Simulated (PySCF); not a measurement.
Gas-phase reaction: 2 AlH + 3 O2 + Cl2 → 2 AlOCl + 2 HO2

Computed with PySCF and rigid-rotor harmonic-oscillator thermochemistry at 1 bar. The comparison is the NASA 1993 polynomial table, which mixes measured and estimated data. After a fit of one offset per element over all species, the range-separated, M06-2X, PBE0/def2-QZVP and CCSD(T)/def2-TZVPP enthalpies, where run, lie to one side of the table for AlH (-36 kJ/mol), AlOCl (+112 kJ/mol): a fault of the table's entry, another state or a shared error of the levels is possible; this was not checked at source. S°(298 K) at PBE0/def2-TZVP differs from the NASA 1993 table for AlOCl (+8 J/mol/K); whether the harmonic model or the table's entry is off was not settled. † marks an energy on the PBE0/def2-TZVP geometry and frequencies. MP2 and CCSD(T) freeze the core. Open shells (unrestricted): O2 (multiplicity 3), HO2 (multiplicity 2); the rest are closed-shell singlets. For this reaction the table lies outside the span of B3LYP, CCSD(T), M06-2X, MP2, PBE0, r2SCAN, ωB97M-V, ωB97X-V in their largest bases here; which side is off was not settled. MP2 isn't extrapolated to the basis-set limit; its ΔH°(298 K) is -864.0 kJ in def2-SVP and -973.4 kJ in def2-TZVPP. CCSD(T) isn't extrapolated to the basis-set limit; its ΔH°(298 K) is -810.6 kJ in def2-SVP and -906.3 kJ in def2-TZVPP. The harmonic model lacks anharmonicity and excited electronic states, which grow with temperature; levels with a mode under 35 cm⁻¹ are left out. The table's entry may be an old estimate for AlH, AlOCl, HO2 (not checked at source). Warning, large T1 diagnostic: AlOCl (CCSD(T)/def2-SVP†).

ΔH° and ΔS° at 298 K: table -1190 kJ, -258 J/K; BLYP/def2-TZVP† -857 kJ, -241 J/K; CCSD(T)/def2-SVP† -811 kJ, -241 J/K; MP2/def2-TZVPP† -973 kJ, -241 J/K.

Task: With the heat capacities included, give log10 K at 600, 1200, 1600, 2000, 2500 K for each.

Result: 
| T (K) | table | BLYP/def2-TZVP† | CCSD(T)/def2-SVP† | MP2/def2-TZVPP† |
|---|---|---|---|---|
| 600 | 90.1 | 62.0 | 57.9 | 72.1 |
| 1200 | 38.3 | 24.7 | 22.6 | 29.7 |
| 1600 | 25.4 | 15.4 | 13.9 | 19.2 |
| 2000 | 17.6 | 9.9 | 8.6 | 12.9 |
| 2500 | 11.5 | 5.4 | 4.5 | 7.9 |
Ten kJ in ΔG° is worth 0.87 decades in K at 600 K and 0.21 at 2500 K. Holding ΔH° and ΔS° at their 298 K values would give 11.4 (table), 5.3 (BLYP/def2-TZVP†), 4.3 (CCSD(T)/def2-SVP†) at 2500 K.
